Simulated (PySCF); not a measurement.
Gas-phase reaction: 2 AlH3.NH3 + 4 N → Al2H6 + 6 NH

Method: PySCF energies plus ideal-gas RRHO corrections (1 bar). † marks an energy on the PBE0/def2-TZVP geometry and frequencies; other levels use their own. MP2 and CCSD(T) freeze the core. 6-31G* has spherical d functions here. Open shells (unrestricted): N (multiplicity 4), NH (multiplicity 3); the rest are closed-shell singlets. Adducts (AlH3.NH3) have no counterpoise correction, and HF, PBE, BLYP, B3LYP and PBE0 lack dispersion. AlH3.NH3, Al2H6: computed as isolated molecules; such fragments, hydroxides, amides, oligomers or adducts are transient or little studied in the gas. MP2 isn't extrapolated to the basis-set limit; its ΔH°(298 K) is 566.3 kJ in def2-SVP and 520.4 kJ in def2-TZVPP. CCSD(T) isn't extrapolated to the basis-set limit; its ΔH°(298 K) is 504.6 kJ in def2-SVP and 455.0 kJ in def2-TZVPP. The harmonic model lacks anharmonicity and excited electronic states, which grow with temperature; levels with a mode under 35 cm⁻¹ are left out.

```
level                ΔE electronic, kJ  ΔH°(298 K), kJ  ΔS°(298 K), J/K  ΔG°(1800 K), kJ
-------------------  -----------------  --------------  ---------------  ---------------
BLYP/def2-TZVP†                    359             295              209              -73
CCSD(T)/def2-SVP†                  569             505              209              137
CCSD(T)/def2-TZVPP†                519             455              209               88
HF/6-31G*                          545             474              206              106
M06-2X/def2-TZVP†                  492             427              209               60
MP2/def2-SVP†                      631             566              209              199
r2SCAN/def2-TZVP†                  444             380              209               13
```
ΔH° is lowest at BLYP/def2-TZVP† and highest at MP2/def2-SVP†. No reference value is set beside these.
